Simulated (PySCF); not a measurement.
PySCF input (M06-L/def2-TZVPD):

```python
from pyscf import gto, scf, dft

mol = gto.M(
    atom='''
    Al    0.00000000    0.00000000    0.00000000
    Cl   -0.00000000   -0.00000000   -2.00327058
    Cl    0.00000000    0.00000000    2.00327058
    ''',
    basis='def2-tzvpd',
    charge=1,
    spin=0,
    verbose=4,
)

mf = dft.RKS(mol, xc='m06l').density_fit(auxbasis='def2-universal-jkfit')
mf.grids.level = 4
mf.conv_tol = 1e-9
mf.max_cycle = 100
mf.max_memory = 1500
mf.kernel()
if not mf.converged:
    mf = mf.newton()
    mf.kernel(mf.make_rdm1())
mf.analyze()
```

End of the output:

```
Extra cycle  E= -1162.66137303885  delta_E= -2.27e-13  |g|= 2.72e-06  |ddm|= 1.72e-05
converged SCF energy = -1162.66137303885
**** SCF Summaries ****
Total Energy =                       -1162.661373038848069
Nuclear Repulsion Energy =             154.927865113748140
One-electron Energy =                -1905.844552370596602
Two-electron Energy =                  588.255314218000422
Two-electron Coulomb Energy =          663.283025949776516
DFT Exchange-Correlation Energy =      -75.027711731776051
HOMO-LUMO gap [eV] =                     5.622986116997373
**** MO energy ****
MO #1   energy= -101.418125521501  occ= 2
MO #2   energy= -101.41812176532   occ= 2
MO #3   energy= -56.1001138912523  occ= 2
MO #4   energy= -9.64735449261292  occ= 2
MO #5   energy= -9.64735436305244  occ= 2
MO #6   energy= -7.35336135410942  occ= 2
MO #7   energy= -7.35336127944949  occ= 2
MO #8   energy= -7.34754050203581  occ= 2
MO #9   energy= -7.34754050203578  occ= 2
MO #10  energy= -7.34754044618075  occ= 2
MO #11  energy= -7.34754044618072  occ= 2
MO #12  energy= -4.43612123781858  occ= 2
MO #13  energy= -2.9445591275857   occ= 2
MO #14  energy= -2.94455912758565  occ= 2
MO #15  energy= -2.93629344154252  occ= 2
MO #16  energy= -1.03163989570473  occ= 2
MO #17  energy= -1.02321533869674  occ= 2
MO #18  energy= -0.649906725114526 occ= 2
MO #19  energy= -0.603121855541257 occ= 2
MO #20  energy= -0.551401018804115 occ= 2
MO #21  energy= -0.551401018804093 occ= 2
MO #22  energy= -0.540862668753061 occ= 2
MO #23  energy= -0.540862668753018 occ= 2
MO #24  energy= -0.334221738634113 occ= 0
MO #25  energy= -0.273574171019387 occ= 0
MO #26  energy= -0.273574171019368 occ= 0
MO #27  energy= -0.13047912704972  occ= 0
MO #28  energy= -0.110913566491084 occ= 0
MO #29  energy= -0.110912875433256 occ= 0
MO #30  energy= -0.102369128104417 occ= 0
MO #31  energy= -0.0910748818963008 occ= 0
MO #32  energy= -0.0910748818962943 occ= 0
MO #33  energy= -0.0775747260615685 occ= 0
MO #34  energy= -0.0670252528619697 occ= 0
MO #35  energy= -0.0670252528619668 occ= 0
MO #36  energy= -0.0526225030817308 occ= 0
MO #37  energy= -0.0526225030817187 occ= 0
MO #38  energy= -0.0402644838932984 occ= 0
MO #39  energy= -0.00389207563074775 occ= 0
MO #40  energy= -0.00389203939211502 occ= 0
MO #41  energy= 0.00213885165638376 occ= 0
MO #42  energy= 0.0031123654369373 occ= 0
MO #43  energy= 0.020351917353043  occ= 0
MO #44  energy= 0.0203523116698297 occ= 0
MO #45  energy= 0.0415229823747507 occ= 0
MO #46  energy= 0.0568800355428682 occ= 0
MO #47  energy= 0.0568800355428715 occ= 0
MO #48  energy= 0.0683161886633579 occ= 0
MO #49  energy= 0.068316188663379  occ= 0
MO #50  energy= 0.0925838998450949 occ= 0
MO #51  energy= 0.0977447302531678 occ= 0
MO #52  energy= 0.0977449821832882 occ= 0
MO #53  energy= 0.117163784721499  occ= 0
MO #54  energy= 0.125097087579451  occ= 0
MO #55  energy= 0.125097087579471  occ= 0
MO #56  energy= 0.20190280765304   occ= 0
MO #57  energy= 0.201902807653095  occ= 0
MO #58  energy= 0.258427395778334  occ= 0
MO #59  energy= 0.290534565430576  occ= 0
MO #60  energy= 0.299887759402441  occ= 0
MO #61  energy= 0.324842885979464  occ= 0
MO #62  energy= 0.324842885979481  occ= 0
MO #63  energy= 0.325907694223986  occ= 0
MO #64  energy= 0.359463763983049  occ= 0
MO #65  energy= 0.359469823776996  occ= 0
MO #66  energy= 0.391214346076166  occ= 0
MO #67  energy= 0.391214346076206  occ= 0
MO #68  energy= 0.407397657424096  occ= 0
MO #69  energy= 0.407397657424115  occ= 0
MO #70  energy= 0.420158189502897  occ= 0
MO #71  energy= 0.420167320618183  occ= 0
MO #72  energy= 0.482454787266969  occ= 0
MO #73  energy= 0.498100237783074  occ= 0
MO #74  energy= 0.498100237783129  occ= 0
MO #75  energy= 0.546635632216219  occ= 0
MO #76  energy= 0.54663563221625   occ= 0
MO #77  energy= 0.562848301267054  occ= 0
MO #78  energy= 0.562851863574273  occ= 0
MO #79  energy= 0.583358448775181  occ= 0
MO #80  energy= 0.594264354061943  occ= 0
MO #81  energy= 0.594266428714856  occ= 0
MO #82  energy= 0.602064646158091  occ= 0
MO #83  energy= 0.664531321794029  occ= 0
MO #84  energy= 0.664531321794116  occ= 0
MO #85  energy= 0.831187030492675  occ= 0
MO #86  energy= 0.903200632304706  occ= 0
MO #87  energy= 0.951297308679742  occ= 0
MO #88  energy= 0.951297308679764  occ= 0
MO #89  energy= 1.14409485391212   occ= 0
MO #90  energy= 1.15056000778432   occ= 0
MO #91  energy= 1.64214084468279   occ= 0
MO #92  energy= 1.64214084468281   occ= 0
MO #93  energy= 1.74066060854729   occ= 0
MO #94  energy= 1.74071885383649   occ= 0
MO #95  energy= 1.75646660575702   occ= 0
MO #96  energy= 1.75647537241954   occ= 0
MO #97  energy= 1.79067320161401   occ= 0
MO #98  energy= 1.79067320161402   occ= 0
MO #99  energy= 1.80844032170531   occ= 0
MO #100 energy= 1.80844032170532   occ= 0
MO #101 energy= 1.85026406664426   occ= 0
MO #102 energy= 1.87518575998891   occ= 0
MO #103 energy= 1.88692510873356   occ= 0
MO #104 energy= 1.8869251087336    occ= 0
MO #105 energy= 1.89126991238751   occ= 0
MO #106 energy= 1.89127806830802   occ= 0
MO #107 energy= 1.8969777740751    occ= 0
[...]
```
